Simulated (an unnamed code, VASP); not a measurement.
# SiNi2: VASP beside the unnamed code, part 2 of 2

Aim: how closely do two programs agree when they are given the same cell, functional and k mesh?

VASP 6.6.1 and the unnamed code.

So far. Step 2 (unnamed code: single point, r2SCAN): The run ends at a pressure of -0.09 GPa.

## Step 3: VASP: single point, r2SCAN

Level of this step: r2SCAN, spin-polarised from a ferromagnetic start; plane waves and PAW (Si, Ni) (VASP).

The same cell, functional, mesh and smearing now go to VASP, with its own data sets and cutoff.

Lines of VASP's logs that name or quote its potential files are left out.

The input, INCAR:

```
SYSTEM = SiNi2
PREC = Accurate
ENCUT = 450
EDIFF = 1E-06
NELM = 100
ISMEAR = -5
SIGMA = 0.1
LREAL = .FALSE.
ALGO = Normal
METAGGA = R2SCAN
LASPH = .TRUE.
NBANDS = 46
ISPIN = 2
MAGMOM = 0 0 1 1 1 1
LMAXMIX = 4
LORBIT = 11
LWAVE = .FALSE.
LCHARG = .FALSE.
KPAR = 2
NEDOS = 2001
```

The input, POSCAR:

```
SiNi2
1.0
    3.8717537414      0.0000000001      0.0000000000
   -1.9358768656      3.3530370987      0.0000000000
    0.0000000000      0.0000000000      4.9217213819
Si Ni
2 4
Direct
    0.3333333330      0.6666666670      0.7500000000
    0.6666666670      0.3333333330      0.2500000000
    0.0000000000      0.0000000000      0.0000000000
    0.0000000000      0.0000000000      0.5000000000
    0.3333333330      0.6666666670      0.2500000000
    0.6666666670      0.3333333330      0.7500000000
```

The input, KPOINTS:

```
Automatic mesh
0
Gamma
14 14 10
0 0 0
```

The projector-augmented-wave data sets are Si and Ni (PBE family, release 64).

The run is started by

```bash
$ mpirun -np 2 vasp_std
```

Numbers of over 12 decimals in the logs are rounded to 6 here.

Log:

```text
[banner, memory and clock lines left out]
running    2 mpi-ranks, on    1 nodes
 distrk:  each k-point on    1 cores,    2 groups
 distr:  one band on    1 cores,    1 groups

 POSCAR found type information on POSCAR SiNi
 POSCAR found :  2 types and       6 ions
|                                                                             |
|               ----> ADVICE to this user running VASP <----                  |
|                                                                             |
|     You enforced a specific xc type in the INCAR file but a different       |
|     [... a line on the potential file left out ...]
|     I HOPE YOU KNOW WHAT YOU ARE DOING!                                     |
|                                                                             |

 LDA part: xc-table for (None), standard interpolation
 POSCAR, INCAR and KPOINTS ok, starting setup
 FFT: planning ... GRIDC
 FFT: planning ... GRID_SOFT
 FFT: planning ... GRID
 WAVECAR not read
 entering main loop
       N       E                     dE             d eps       ncg     rms          rms(c)
DAV:   1     0.293996393893E+03    0.29400E+03   -0.17776E+04 27104   0.125E+03
DAV:   2    -0.435396041644E+02   -0.33754E+03   -0.30579E+03 26528   0.291E+02
DAV:   3    -0.773224101529E+02   -0.33783E+02   -0.30911E+02 28950   0.102E+02
DAV:   4    -0.782190726050E+02   -0.89666E+00   -0.89244E+00 30388   0.172E+01
DAV:   5    -0.782464824064E+02   -0.27410E-01   -0.27396E-01 36282   0.242E+00    0.255E+01
DAV:   6    -0.747827996401E+02    0.34637E+01   -0.38505E+01 31112   0.966E+01    0.254E+01
DAV:   7    -0.683494581437E+02    0.64333E+01   -0.11430E+01 32678   0.713E+01    0.898E+00
DAV:   8    -0.690749531212E+02   -0.72549E+00   -0.43954E+00 33366   0.502E+01    0.110E+01
DAV:   9    -0.682623577401E+02    0.81260E+00   -0.11905E+00 33648   0.326E+01    0.265E+00
DAV:  10    -0.682532023742E+02    0.91554E-02   -0.33476E-01 32640   0.515E+00    0.100E+00
DAV:  11    -0.682530681638E+02    0.13421E-03   -0.35836E-02 32514   0.167E+00    0.367E-01
DAV:  12    -0.682535460533E+02   -0.47789E-03   -0.26988E-03 31610   0.332E-01    0.243E-01
DAV:  13    -0.682536116534E+02   -0.65600E-04   -0.19579E-04 34690   0.993E-02    0.134E-01
DAV:  14    -0.682536278795E+02   -0.16226E-04   -0.56358E-05 40372   0.885E-02    0.515E-02
DAV:  15    -0.682536288126E+02   -0.93311E-06   -0.20102E-05 36808   0.478E-02    0.230E-02
DAV:  16    -0.682536318435E+02   -0.30309E-05   -0.49381E-06 30052   0.259E-02    0.674E-03
DAV:  17    -0.682536334630E+02   -0.16195E-05   -0.67223E-07 16408   0.120E-02    0.382E-03
DAV:  18    -0.682536337055E+02   -0.24250E-06   -0.38656E-07 15666   0.430E-03
   1 F= -.68253634E+02 E0= -.68253634E+02  d E =0.000000E+00  mag=     0.0001
|                                                                             |
|           W    W    AA    RRRRR   N    N  II  N    N   GGGG   !!!           |
|           W    W   A  A   R    R  NN   N  II  NN   N  G    G  !!!           |
|           W    W  A    A  R    R  N N  N  II  N N  N  G       !!!           |
|           W WW W  AAAAAA  RRRRR   N  N N  II  N  N N  G  GGG   !            |
|           WW  WW  A    A  R   R   N   NN  II  N   NN  G    G                |
|           W    W  A    A  R    R  N    N  II  N    N   GGGG   !!!           |
|                                                                             |
|     Tetrahedron method does not include variations of the Fermi             |
|     occupations, so forces and stress will be inaccurate. We suggest        |
|     using a different smearing scheme ISMEAR = 1 or 2 for metals in         |
|     relaxations.                                                            |
|                                                                             |
```

OUTCAR, selected parts (step 3):

```text
ion  position               nearest neighbor table
   1  0.333  0.667  0.750-   6 2.24   6 2.24   6 2.24   5 2.46   5 2.46   3 2.55   4 2.55   4 2.55
                             3 2.55   4 2.55   3 2.55
   2  0.667  0.333  0.250-   5 2.24   5 2.24   5 2.24   6 2.46   6 2.46   3 2.55   4 2.55   3 2.55
                             4 2.55   3 2.55   4 2.55
   3  0.000  0.000  0.000-   4 2.46   4 2.46   1 2.55   5 2.55   6 2.55   2 2.55   1 2.55   5 2.55
                             2 2.55   6 2.55   2 2.55   6 2.55   1 2.55   5 2.55
   4  0.000  0.000  0.500-   3 2.46   3 2.46   1 2.55   5 2.55   6 2.55   2 2.55   1 2.55   5 2.55
                             2 2.55   6 2.55   2 2.55   6 2.55   1 2.55   5 2.55
   5  0.333  0.667  0.250-   2 2.24   2 2.24   2 2.24   1 2.46   1 2.46   3 2.55   4 2.55   4 2.55
                             3 2.55   4 2.55   3 2.55
   6  0.667  0.333  0.750-   1 2.24   1 2.24   1 2.24   2 2.46   2 2.46   3 2.55   4 2.55   3 2.55
                             4 2.55   3 2.55   4 2.55

  LATTYP: Found a hexagonal cell.
 ALAT       =     3.8717537414
 C/A-ratio  =     1.2711865761

 Subroutine GETGRP returns: Found 24 space group operations
 (whereof 12 operations were pure point group operations)

The static configuration has the point symmetry D_3d.
 The point group associated with its full space group is D_6h.

 Found    144 irreducible k-points:

   k-points           NKPTS =    144   k-points in BZ     NKDIM =    144   number of bands    NBANDS=     46

   dimension x,y,z NGX =    28 NGY =   28 NGZ =   36
   dimension x,y,z NGXF=    56 NGYF=   56 NGZF=   72

   ENCUT  =  450.0 eV  33.07 Ry    5.75 a.u.   6.70  6.70  8.51*2*pi/ulx,y,z

   NELECT =      48.0000    total number of electrons

 k-points in reciprocal lattice and weights: Automatic mesh
   0.00000000  0.00000000  0.00000000       0.001
   0.07142857  0.00000000  0.00000000       0.003
   0.14285714  0.00000000  0.00000000       0.003
   0.21428571  0.00000000  0.00000000       0.003
   0.28571429  0.00000000  0.00000000       0.003
   0.35714286 -0.00000000  0.00000000       0.003
   0.42857143  0.00000000  0.00000000       0.003
   0.50000000  0.00000000  0.00000000       0.002
   0.07142857  0.07142857  0.00000000       0.003
[...]
0.28571429  0.28571429  0.50000000       0.003
   0.35714286  0.28571429  0.50000000       0.003

 average (electrostatic) potential at core
       1 -81.4299       2 -81.4299       3 -85.3161       4 -85.3161       5 -85.5770
       6 -85.5770

 E-fermi :  11.3333

 spin component 1
 k-point     1 :       0.0000    0.0000    0.0000
  band No.  band energies     occupation
    ...
     18       9.9087      1.00000
     19       9.9088      1.00000
     20      10.0861      1.00000
     21      10.6772      1.00000
     22      10.6773      1.00000
     23      11.4416      0.00000
     24      14.1998      0.00000
     25      14.1998      0.00000
     26      14.3022      0.00000
     27      14.3022      0.00000
    ...

 k-point     2 :       0.0714    0.0000    0.0000
  band No.  band energies     occupation
    ...
     18       9.9006      1.00000
     19       9.9077      1.00000
     20      10.1173      1.00000
     21      10.6506      1.00000
     22      10.6691      1.00000
     23      11.4176      0.00000
     24      13.0962      0.00000
     25      13.3032      0.00000
     26      14.3546      0.00000
     27      14.8715      0.00000
    ...

 k-point     3 :       0.1429    0.0000    0.0000
  band No.  band energies     occupation
    ...
     18       9.8730      1.00000
     19       9.8992      1.00000
     20      10.1557      1.00000
     21      10.5774      1.00000
     22      10.6496      1.00000
     23      11.3517      0.19540
     24      12.0158     -0.01830
     25      12.4231      0.00000
     26      14.2904      0.00000
     27      14.7196      0.00000
    ...

 k-point     4 :       0.2143    0.0000    0.0000
  band No.  band energies     occupation
    ...
     20      10.1462      1.00000
     21      10.4833      1.00000
     22      10.6298      1.00000
     23      11.1294      1.08151
     24      11.2527      0.64379
     25      11.6267     -0.04055
     26      14.0639      0.00000
     27      14.4140      0.00000
     28      14.8463      0.00000
     29      15.4953      0.00000
    ...

 k-point     5 :       0.2857    0.0000    0.0000
  band No.  band energies     occupation
    ...
     21      10.4059      1.00000
     22      10.5084      1.00000
     23      10.6188      1.00000
     24      10.9284      1.00433
     25      11.1208      0.98646
     26      13.5987      0.00000
     27      13.9996      0.00000
     28      14.6481      0.00000
     29      15.4074      0.00000
     30      17.9467      0.00000
    ...

 k-point     6 :       0.3571   -0.0000    0.0000
  band No.  band energies     occupation
    ...
     21      10.2048      1.00000
     22      10.3496      1.00000
     23      10.3543      1.00000
     24      10.6173      1.00000
     25      10.9564      1.00000
     26      13.1224      0.00000
     27      13.6069      0.00000
     28      14.5814      0.00000
     29      15.3329      0.00000
     30      17.8815      0.00000
    ...

  Total       -0.0014727     -0.0014727      0.0943229     -0.0000000      0.0000000      0.0000000
  in kB       -0.0369275     -0.0369275      2.3651818     -0.0000000      0.0000000      0.0000000
  external PRESSURE =       0.7637756 kB  Pullay stress =       0.0000000 kB

  energy-cutoff  :      450.00
  volume of cell :       63.89
      direct lattice vectors                 reciprocal lattice vectors
     3.871753741  0.000000000  0.000000000     0.258280889  0.149118541  0.000000000
    -1.935876866  3.353037099  0.000000000    -0.000000000  0.298237082  0.000000000
     0.000000000  0.000000000  4.921721382     0.000000000  0.000000000  0.203180945

 POSITION                                       TOTAL-FORCE (eV/Angst)
 -----------------------------------------------------------------------------------
      0.00000      2.23536      3.69129         0.000000     -0.000000      0.000000
      1.93588      1.11768      1.23043        -0.000000     -0.000000      0.000000
      0.00000      0.00000      0.00000        -0.000000     -0.000000      0.000000
      0.00000      0.00000      2.46086        -0.000000     -0.000000      0.000000
      0.00000      2.23536      1.23043         0.000000      0.000000      0.000000
      1.93588      1.11768      3.69129         0.000000     -0.000000      0.000000
 -----------------------------------------------------------------------------------
    total drift:                                0.000000     -0.000000      0.000000

  FREE ENERGIE OF THE ION-ELECTRON SYSTEM (eV)
  ---------------------------------------------------
  free  energy   TOTEN  =       -68.2536337055 eV

  energy  without entropy=      -68.2536337055  energy(sigma->0) =      -68.25363371

 total charge
# of ion       s       p       d       tot
------------------------------------------
    1        0.712   0.896   0.000   1.608
    2        0.712   0.896   0.000   1.608
    3        0.448   0.579   8.457   9.484
    4        0.448   0.579   8.457   9.484
    5        0.533   0.661   8.544   9.738
    6        0.533   0.661   8.544   9.738
--------------------------------------------------
tot          3.387   4.272  34.002  41.660

 magnetization (x)
# of ion       s       p       d       tot
------------------------------------------
    1       -0.000   0.000   0.000   0.000
    2       -0.000   0.000   0.000   0.000
    3        0.000   0.000   0.000   0.000
    4        0.000   0.000   0.000   0.000
    5       -0.000  -0.000   0.000   0.000
    6       -0.000  -0.000   0.000   0.000
--------------------------------------------------
tot          0.000  -0.000   0.000   0.000

[... 6 further parts left out ...]
```

The moments of VASP's start collapse, so its state is non-magnetic. The PAW data sets were made with PBE, which is usual practice but a small mismatch for other functionals. With tetrahedra the forces and stress of a metal are not exact derivatives of the energy.

## Step 4: Differences

Known differences besides the potentials themselves: VASP keeps PBE cores, the unnamed code makes them for the functional; the data sets hold 80 valence electrons in the unnamed code (default PAW (the set named soft_2) files) and 48 in VASP; the cutoff is 500 eV in the unnamed code and 450 eV in VASP. Total energies have different zeros and are not compared.

Compared:

```csv
quantity,unnamed code,VASP,difference
pressure (GPa),-0.09,0.08,-0.17
pressure without the unnamed code's Pulay correction (GPa),-0.22,0.08,-0.30
```

The unnamed code's pressure holds a Pulay correction of 0.13 GPa; VASP's holds none.

## Step 5: What the set-up changes

Further runs change the set-up of one program: the unnamed code's method, potentials or start, or VASP's data sets, cutoff or form of LDA. The table gives the unnamed code less VASP for each quantity, since a change that brings one quantity closer may part another.

| run | pressure (GPa) |
| --- | --- |
| as above | -0.17 |
| unnamed code's all-electron LAPW method | -0.24 |

The further unnamed-code run took 6.8 min on 4 threads of Arm Neoverse V1, shared host.

## Step 6: What came out

```
difference in pressure (single point, r2SCAN) : -0.17 GPa
```

What this shows: The difference in pressure is -0.17 GPa (single point, r2SCAN), within the 1 GPa picked in this series as the mark of a large difference. Single point, r2SCAN, the unnamed code's all-electron LAPW method: the difference in pressure goes from -0.17 to -0.24 GPa. Such differences can come from data sets, numerical settings and the points named under the comparisons, not from the functional's error against experiment.

[Lines on the potential files, build, host, timing and source positions are cut from VASP's logs without a mark.]

[Logs are printed without paths, hosts, clocks, repeated set-up lines and the standing remarks that a program may print on its own settings, such as how far it seeks lower states.]

[Hosts, paths, dates, database ids (printed as entryN), source tags and the programs' standing remarks are cut or masked in the printed files.]
